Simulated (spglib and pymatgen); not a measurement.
Total pair distribution g(r) of the ideal crystal, all pairs weighted alike, broadened by a Gaussian of σ = 0.08 Å:

| r (Å) | g(r) |
|---|---|
| 1.5 | 0.00 |
| 1.6 | 0.01 |
| 1.7 | 0.26 |
| 1.8 | 1.83 |
| 1.9 | 2.76 |
| 2.0 | 0.87 |
| 2.1 | 0.06 |
| 2.2 | 0.00 |
| 2.3 | 0.00 |
| 2.4 | 0.03 |
| 2.5 | 0.82 |
| 2.6 | 4.41 |
| 2.7 | 5.02 |
| 2.8 | 1.20 |
| 2.9 | 0.06 |
| 3.0 | 0.01 |
| 3.1 | 0.18 |
| 3.2 | 0.98 |
| 3.3 | 1.11 |
| 3.4 | 0.26 |
| 3.5 | 0.02 |
| 3.6 | 0.23 |
| 3.7 | 1.32 |
| 3.8 | 1.61 |
| 3.9 | 0.41 |
| 4.0 | 0.10 |
| 4.1 | 0.93 |
| 4.2 | 2.29 |
| 4.3 | 1.18 |
| 4.4 | 0.25 |
| 4.5 | 1.49 |
| 4.6 | 3.80 |
| 4.7 | 2.03 |
| 4.8 | 0.23 |
| 4.9 | 0.01 |
| 5.0 | 0.00 |
| 5.1 | 0.04 |
| 5.2 | 0.54 |
| 5.3 | 1.72 |
| 5.4 | 1.16 |
| 5.5 | 0.45 |
| 5.6 | 1.35 |
| 5.7 | 1.30 |
| 5.8 | 0.63 |
| 5.9 | 1.86 |
| 6.0 | 1.94 |

Question: To which candidate does the pair distribution belong?
A. ZnNi3C, Pm-3m (No. 221), a = b = c = 3.7662 Å, α = β = γ = 90.00°
B. CeZnNi, P-62m (No. 189), a = b = 7.0083 Å, c = 3.8218 Å, α = β = 90.00°, γ = 120.00°
C. ZnNi3N, Pm-3m (No. 221), a = b = c = 3.7270 Å, α = β = γ = 90.00°

Answer: A, ZnNi3C, Pm-3m (No. 221), a = b = c = 3.7662 Å, α = β = γ = 90.00°

Other candidates: ZnNi3N, DFT-relaxed, Materials Project mp-1069270; CeZnNi, DFT-relaxed, Materials Project mp-1079342.

Coordinates from mp-16290 of the Materials Project (computed, not measured). Analysis: spglib and pymatgen, 0.01 Å.
